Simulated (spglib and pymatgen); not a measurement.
```cif
data_CoF6Zn
_chemical_formula_sum 'Zn1 Co1 F6'
_space_group_name_H-M_alt 'P 1'
_space_group_IT_number 1
_cell_length_a 5.16111
_cell_length_b 5.16111
_cell_length_c 5.16111
_cell_angle_alpha 56.394
_cell_angle_beta 56.394
_cell_angle_gamma 56.394
loop_
_space_group_symop_operation_xyz
  'x, y, z'
loop_
_atom_site_label
_atom_site_type_symbol
_atom_site_fract_x
_atom_site_fract_y
_atom_site_fract_z
_atom_site_occupancy
Zn1 Zn 0.50000 0.50000 0.50000 1
Co1 Co 0.00000 0.00000 0.00000 1
F1 F 0.22952 0.62794 0.90521 1
F2 F 0.77048 0.37206 0.09479 1
F3 F 0.62794 0.90521 0.22952 1
F4 F 0.37206 0.09479 0.77048 1
F5 F 0.90521 0.22952 0.62794 1
F6 F 0.09479 0.77048 0.37206 1
```

Question: Determine the space group and list the independent atoms.

Answer: Trigonal, point group -3, Pearson symbol hR8; the primitive cell holds 8 atoms. Sites, in one of the equivalent choices of origin:

Space group R-3, hexagonal axes (No. 148); a = 4.877 Å, b = 4.877 Å, c = 12.976 Å, α = 90.00°, β = 90.00°, γ = 120.00°

```tsv
atom	site	symmetry	x	y	z
Zn	3b	-3.	0.0000	0.0000	0.5000
Co	3a	-3.	0.0000	0.0000	0.0000
F	18f	1	0.0157	0.3086	0.0791
```

The structure is the DFT-relaxed one (GGA, GGA+U or r2SCAN) of Materials Project entry mp-1392030. (spglib and pymatgen; tolerance 0.01 Å.)
